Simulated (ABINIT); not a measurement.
```xyz
4
Lattice="0.0000 6.4994 6.4994 3.2497 0.0000 3.2497 3.2497 3.2497 0.0000" Properties=species:S:1:pos:R:3 pbc="T T T"
Cd     0.0000     0.0000     0.0200
Cd     0.0000     3.2497     3.2497
Te     1.6249     1.6249     1.6249
Te     1.6249     4.8746     4.8746
```

Method: PBE, PAW (JTH v2.0 PBE PAW) (plane waves; ABINIT).

The set-up and first iterations of an ABINIT log for CdTe (Cm, 4 atoms in the cell):

```
 Symmetries : space group Cm (#  8); Bravais mC (1-face-center monocl.)

 -outvars: echo values of preprocessed input variables --------
            acell      1.8897261329E+00  1.8897261329E+00  1.8897261329E+00 Bohr
      chksymbreak           0
             ecut      2.00000000E+01 Hartree
           enunit           1
              ixc          11
         kptrlatt        3    0    0      0    5    0      0    0    5
          kptrlen      4.34239988E+01
            natom           4
            nband          24
            ngfft          72      36      36
          ngfftdg         100      50      50
             nkpt          38
            nstep         100
             nsym           2
           ntypat           2
           occopt           3
        pawecutdg      4.00000000E+01 Hartree
         pawxcdev           0
            rprim     -0.0000000000E+00  6.4994400000E+00  6.4994400000E+00
   [... lines left out ...]
                       6.2500000000E-01  2.5000000000E-01  2.5000000000E-01
            znucl       48.00000   52.00000

== DATASET  1 ==================================================================

 Exchange-correlation functional for the present dataset will be:
  GGA: Perdew-Burke-Ernzerhof functional - ixc=11
 Citation for XC functional:
  J.P.Perdew, K.Burke, M.Ernzerhof, PRL 77, 3865 (1996)

 Real(R)+Recip(G) space primitive vectors, cartesian coordinates (Bohr,Bohr^-1):
 R(1)=  0.0000000 12.2821616 12.2821616  G(1)= -0.0407094  0.0407094  0.0407094
 R(2)=  6.1410808  0.0000000  6.1410808  G(2)=  0.0814189 -0.0814189  0.0814189
 R(3)=  6.1410808  6.1410808  0.0000000  G(3)=  0.0814189  0.0814189 -0.0814189
 Unit cell volume ucvol=  9.2639121E+02 bohr^3
 Angles (23,13,12)=  6.00000000E+01  6.00000000E+01  6.00000000E+01 degrees

 Coarse grid specifications (used for wave-functions):

 getcut: wavevector=  0.0000  0.0000  0.0000  ngfft=  72  36  36
         ecut(hartree)=     20.000   => boxcut(ratio)=   2.05903

 Fine grid specifications (used for densities):

 getcut: wavevector=  0.0000  0.0000  0.0000  ngfft= 100  50  50
         ecut(hartree)=     40.000   => boxcut(ratio)=   2.02276

   9.79188531E+03                                ecore*ucvol(ha*bohr**3)

_setup2: Arith. and geom. avg. npw (full set) are    3959.533    3959.521
--- !BeginCycle
solver: {iscf: 17, nstep: 100, nline: 4, wfoptalg: 10, }
tolerances: {tolvrs: 1.00E-10, }
...

     iter   Etot(hartree)      deltaE(h)  residm     nres2
 ETOT  1  -111.62000336876    -1.116E+02 2.000E-01 4.687E+00
 ETOT  2  -111.81130347885    -1.913E-01 2.359E-02 1.146E+00
 ETOT  3  -111.80784641008     3.457E-03 2.804E-02 1.150E-01
 ETOT  4  -111.80949125774    -1.645E-03 7.349E-02 2.675E+01
 ETOT  5  -111.84043884881    -3.095E-02 7.357E-02 3.607E+03
```

Task: How does the run end?

Result: The run ended unconverged after 100 iterations. It gives no final result for the task that was set. The log goes on:

```
   [... 91 lines left out ...]
 ETOT 97  -111.80950905456     7.944E-06 3.045E-06 9.033E-02
 ETOT 98  -112.16045335018    -3.509E-01 3.051E-03 1.023E+04
 ETOT 99  -111.80955949060     3.509E-01 6.364E-04 9.408E-02
 ETOT  100  -111.80955666924     2.821E-06 3.571E-06 9.384E-02

 Cartesian components of stress tensor (hartree/bohr^3)
  sigma(1 1)= -9.96400308E-05  sigma(3 2)=  1.17179005E-06
  sigma(2 2)= -9.96400308E-05  sigma(3 1)= -1.17179005E-06
  sigma(3 3)= -9.94994376E-05  sigma(2 1)= -6.35192607E-06
 scprqt:  WARNING -
  nstep=  100 was not enough SCF cycles to converge;
  density residual=  9.384E-02 exceeds tolvrs=  1.000E-10

 ----iterations are completed or convergence reached----

 reduced coordinates (array xred) for    4 atoms
       0.001539000000      0.003077000000      0.996922500000
       0.500000000000      0.000000000000      0.000000000000
       0.125000000000      0.250000000000      0.250000000000
       0.625000000000      0.250000000000      0.250000000000
 cartesian forces (eV/Angstrom) at end:
    1      0.00885215122958    -0.00885215122958    -0.09682652234284
    2     -0.00382577178431     0.00382577178431     0.00080661418387
    3      0.07354631373271    -0.07354631373271     0.01556850112634
    4     -0.07857269317798     0.07857269317798     0.08045140703264
 frms,max,avg= 5.7331117E-02 9.6826522E-02   9.722E-06 -9.722E-06 -3.448E-04 e/A
 length scales=  1.889726132886  1.889726132886  1.889726132886 bohr
   [... lines left out ...]
 Fermi (or HOMO) energy (eV) =  -2.32313   Average Vxc (eV)=  -8.36681
   [... lines left out ...]
local_psp           : -9.30269078936653E+01
internal            : -1.11911864568093E+02
'-kT*entropy'       : -9.85115954889876E-07
total_energy        : -1.11911865553209E+02
total_energy_eV     : -3.04527673205707E+03
...

-Cartesian components of stress tensor (GPa)         [Pressure=  2.9301E+00 GPa]
- sigma(1 1)= -2.93151042E+00  sigma(3 2)=  3.44752478E-02
- sigma(2 2)= -2.93151042E+00  sigma(3 1)= -3.44752478E-02
- sigma(3 3)= -2.92737403E+00  sigma(2 1)= -1.86880085E-01

 Calculation completed.
```

The starting cell has typed, rounded lattice constants, without a prior relaxation at this level. Its lattice was rescaled by up to half a per cent. For this run, on top of that: 2 x 1 x 1 supercell, one Cd atom moved by 0.02 angstrom along z.

The run was DFT, PBE, plane waves, PAW (JTH v2.0 PBE PAW). Main settings of its input:

| setting | value |
|---|---|
| pseudos | [Cd.GGA_PBE-JTH.xml, Te.GGA_PBE-JTH.xml] |
| ecut | 20 Ha |
| pawecutdg | 40 Ha |
| pawxcdev | 0 |
| ixc | 11 |
| occopt | 3 |
| tsmear | 0.00183747 Ha |
| ngkpt | 3 5 5 |
| nshiftk | 1 |
| shiftk | 0 0 0 |
| potentials | JTH v2.0 PBE PAW |
| nband | 24 |
